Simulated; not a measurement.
Worked example: self-consistent single point of CsNaTiO3 (Cmcm, 12 atoms in the cell) in the unnamed code.

Computed with PBEsol, default PAW files made with PBE (plane waves; the unnamed code).

```xyz
12
Lattice="3.0376 -5.6972 0.0000 3.0376 5.6972 0.0000 0.0000 0.0000 5.6711" Properties=species:S:1:pos:R:3 pbc="T T T"
Cs     3.0376    -2.6474     1.4178
Cs     3.0376     2.6474     4.2534
Na     3.0376    -0.8411     4.2534
Na     3.0376     0.8411     1.4178
Ti     3.0376    -5.1404     4.2534
Ti     3.0376     5.1404     1.4178
O      3.0376    -3.3701     4.2534
O      3.0376     3.3701     1.4178
O      1.2802     0.0000     2.8356
O      4.7950     0.0000     2.8356
O      4.7950     0.0000     0.0000
O      1.2802     0.0000     0.0000
```

Reference input (self-consistent single point, DFT, PBEsol, plane waves, default PAW files made with PBE): basis.ecutwfc = 420 eV; kpoints.mp_grid.grid = 3 3 3; kpoints.mp_grid.shift = 0.5 0.5 0.5; hamiltonian.xc = pbesol; hamiltonian.pseudopotentials = {kind: paw} (the program's default PAW files); scf.occupations.method = gaussian; scf.occupations.width = 0.02 eV. This run's input differs from it in these lines:

Input for the unnamed code:
```diff
@@ -19,3 +19,3 @@
 basis:
-  ecutwfc: 420.0
+  ecutwfc: 295.0
 kpoints:
```

The program printed (abridged):

```
SCF iter   1: F=—  HF=-22446.949678 eV  |F-HF|=—  |Δ(HF+E_count)|=         —  Δρ=2.63e-2  dr2=7.28e-1  ethr=1.77e-3  ⟨swp⟩=6.5  Hψ=2032  notcnv=0  defer=1
all-band conjugate gradients solve this SCF's bands
preconditioner: auto → Resta (q_TF=auto, 2.422 Å⁻¹)
SCF iter   2: F=—  HF=-22446.810019 eV  |F-HF|=—  |Δ(HF+E_count)|=   1.40e-1  Δρ=1.12e-2  dr2=2.37e-1  ethr=7.58e-4  ⟨swp⟩=2.1  Hψ=855  notcnv=0  defer=34
   [... lines left out ...]
SCF iter   6: F=—  HF=-22446.781477 eV  |F-HF|=—  |Δ(HF+E_count)|=   7.62e-5  Δρ=1.10e-4  dr2=2.35e-5  ethr=1.37e-6  ⟨swp⟩=2.0  Hψ=650  notcnv=0  defer=34
SCF iter   7: F=—  HF=-22446.781796 eV  |F-HF|=—  |Δ(HF+E_count)|=   3.19e-4  Δρ=2.63e-5  dr2=1.71e-6  ethr=2.45e-8  ⟨swp⟩=2.0  Hψ=777  notcnv=0  defer=34
SCF iter   8: F=—  HF=-22446.781797 eV  |F-HF|=—  |Δ(HF+E_count)|=   7.15e-7  Δρ=8.30e-6  dr2=1.60e-7  ethr=1.78e-9  ⟨swp⟩=2.1  Hψ=810  notcnv=0  defer=34
SCF iter   9: F=-22446.781797 eV  HF=-22446.781797 eV  |F-HF|=2.47e-9  |Δ(HF+E_count)|=   7.34e-8  Δρ=2.35e-6  dr2=1.05e-8  ethr=1.04e-10  ⟨swp⟩=10.1  Hψ=1783  notcnv=0
SCF 1 converged in 9 iterations: F = -22446.781797 eV  dr2 = 1.05e-8
Free energy (F): -22446.781797 eV
Internal energy: -22446.781797 eV  (E = F + TS)
E sigma→0 (E₀):  -22446.781797 eV
Fermi energy:    7.448948 eV
--- Forces (eV/Å), atoms counted from 1 ---
  atom   1  Cs     0.00000000    -0.03338691    -0.00000000
  atom   2  Cs     0.00000000     0.03338691     0.00000000
  atom   3  Na     0.00000000     0.04457025     0.00000000
  atom   4  Na     0.00000000    -0.04457025    -0.00000000
  atom   5  Ti     0.00000000     0.24254531     0.00000000
  atom   6  Ti     0.00000000    -0.24254531    -0.00000000
  atom   7  O      0.00000000    -0.63834767    -0.00000000
  atom   8  O      0.00000000     0.63834767     0.00000000
  atom   9  O     -0.41526878    -0.00000000     0.00000000
   [... lines left out ...]
  atom  12  O     -0.41526878     0.00000000    -0.00000000
--- Stress (GPa, compression-positive) ---
       -3.959716       0.000000      -0.000000
        0.000000      -3.976287      -0.000000
       -0.000000      -0.000000      -4.530660
  P = ⅓ Tr σ = -4.1556 GPa (-41.556 kbar)
  The stress holds the Pulay correction. Without it, at fixed plane waves, as pw.x and ABINIT print it: P = -22.6075 GPa
```

The run converged in 9 iterations. Against the reference run the free energy goes up by 308 meV/atom, the pressure goes from -3.86 to -4.16 GPa, the largest force goes from 0.490 to 0.638 eV/Å and the gap on the mesh moves little (3.617 to 3.609 eV).

The starting cell comes from a database of computed structures (which also holds hypothetical and non-ambient phases and stackings), without a prior relaxation at this level. The unnamed code's pressure includes its estimate of the finite-basis (Pulay) stress. Without the estimate this run gives -22.61 GPa. The cutoff lies below the one recommended for these files. The shifted mesh does not hold Γ, so a gap read on it misses any band edge there.
